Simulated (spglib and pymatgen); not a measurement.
Er$_{6}$Ni$_{20}$P$_{13}$: hexagonal, a = 12.5276 Å, b = 12.5276 Å, c = 3.7111 Å, α = 90.00°, β = 90.00°, γ = 120.00°.

Problem. Compute d for (2 1 -2) and (-1 3 1) and their interplanar angle.

Solution. d(2 1 -2) = 1.691 Å, d(-1 3 1) = 2.752 Å, angle between normals 122.5°; both lie in the zone [101].

Problem. Give the spacings of the planes (1 3 -1) and (-1 3 1) and the angle between them.

Solution. d(1 3 -1) = 2.337 Å, d(-1 3 1) = 2.752 Å, angle between normals 91.7°; both lie in the zone [101].

Problem. Give the spacings of the planes (-1 3 2) and (-2 2 3) and the angle between them.

Solution. d(-1 3 2) = 1.691 Å, d(-2 2 3) = 1.206 Å, angle between normals 16.8°; both lie in the zone [5 -1 4].

Structure: Materials Project mp-1213358, relaxed with DFT. By spglib and pymatgen, symprec 0.01 Å.
